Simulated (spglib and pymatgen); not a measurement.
This cell was written in a non-standard basis with a shifted origin.

```xyz
30
Lattice="7.8145 1.8389 -7.6825 7.0781 7.3253 0.0000 -0.7301 -1.8389 7.6825" Properties=species:S:1:pos:R:3 pbc="T T T"
Ca     8.7145     2.4714    -3.8973
Ca     4.5824     2.4910     0.7116
Ca     7.9992     4.3350     3.8189
Ca    11.6456     6.1138     0.6778
Ca     6.8498     4.3079    -1.5526
Ca     6.4470     0.6545    -1.6331
O     11.0211     5.6196    -3.3520
O      5.8128     4.2065     4.5659
O      4.6220     4.2868     2.0979
O      4.6350     0.6655     2.1052
O     11.9998     7.9720    -3.7476
O      7.9385     6.1621     2.3989
O      9.0591     4.3188    -2.3405
O      1.0089    -1.1929     5.5438
O      8.6619     4.2969    -5.2910
O      9.3539     6.6681     0.1662
O      8.3752     4.3157     0.5618
O      2.2814     1.9706     0.1563
O      6.5367     2.5769    -3.1038
O      3.7433     2.4776     6.6354
O      6.7477     6.2424    -0.0691
O      3.2009     1.1530     4.3404
O      4.2378     0.6436    -0.8452
O      6.7601     2.3855    -0.0820
Si     4.5133     0.4001     3.6673
Si    10.6681     4.3072    -2.3845
Si     8.0478     5.9018     0.8276
Si     2.6288     0.6552    -0.8013
Si    12.3271     6.3859    -4.0134
Si     8.0534     2.7235     0.8294
```

**Question.** Determine the space group and list the independent atoms.

**Answer.** Triclinic, point group -1, Pearson symbol aP30; the primitive cell holds 30 atoms. Sites, in one of the equivalent choices of origin:

Space group P-1 (No. 2); a = 7.084 Å, b = 7.325 Å, c = 7.933 Å, α = 103.40°, β = 95.28°, γ = 90.05°

| atom | site | symmetry | x | y | z |
|---|---|---|---|---|---|
| Ca | 2i | 1 | 0.4708 | 0.2493 | 0.4948 |
| Ca | 2i | 1 | 0.2363 | 0.0701 | 0.7956 |
| Ca | 2i | 1 | 0.7607 | 0.4234 | 0.2000 |
| Si | 2i | 1 | 0.0570 | 0.7234 | 0.3970 |
| Si | 2i | 1 | 0.2695 | 0.9539 | 0.1849 |
| Si | 2i | 1 | 0.2691 | 0.3878 | 0.1847 |
| O | 2i | 1 | 0.0930 | 0.5125 | 0.2723 |
| O | 2i | 1 | 0.0940 | 0.8710 | 0.2710 |
| O | 2i | 1 | 0.2271 | 0.1792 | 0.2195 |
| O | 2i | 1 | 0.1695 | 0.2736 | 0.5973 |
| O | 2i | 1 | 0.7362 | 0.1329 | 0.0196 |
| O | 2i | 1 | 0.7347 | 0.6270 | 0.0186 |
| O | 2i | 1 | 0.4639 | 0.4637 | 0.3033 |
| O | 2i | 1 | 0.5350 | 0.0632 | 0.6983 |
| O | 2i | 1 | 0.7994 | 0.2316 | 0.4290 |

Coordinates from mp-4429 of the Materials Project (computed, not measured). Worked out with spglib and pymatgen to 0.01 Å.
